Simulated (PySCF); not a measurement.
A structure optimised at B3LYP-D3(BJ)/def2-SVP, used in a PySCF frequency run:

```
N
C 1 1.4471
H 2 1.1024 1 110.94
H 2 1.1081 3 107.03 1 120.33
H 2 1.1140 3 107.56 4 114.20
C 1 1.4471 2 113.17 3 176.72
H 6 1.1024 1 110.94 2 -176.72
H 6 1.1081 7 107.03 1 -120.33
H 6 1.1140 7 107.56 8 -114.20
Sn 1 2.0611 2 118.17 3 -39.03
H 10 1.7172 1 105.53 2 168.56
H 10 1.7172 11 112.75 7 137.12
H 10 1.7324 11 110.00 12 123.18
```
Charge 0, spin multiplicity 1.

### Question
Write its SMILES, formula and point group.

### Answer
C[N](C)[SnH3], C₂H₉NSn, Cs

### Question
What are its rotational constants (standard atomic weights)?

### Answer
8.0361, 2.1637, 1.8051 GHz
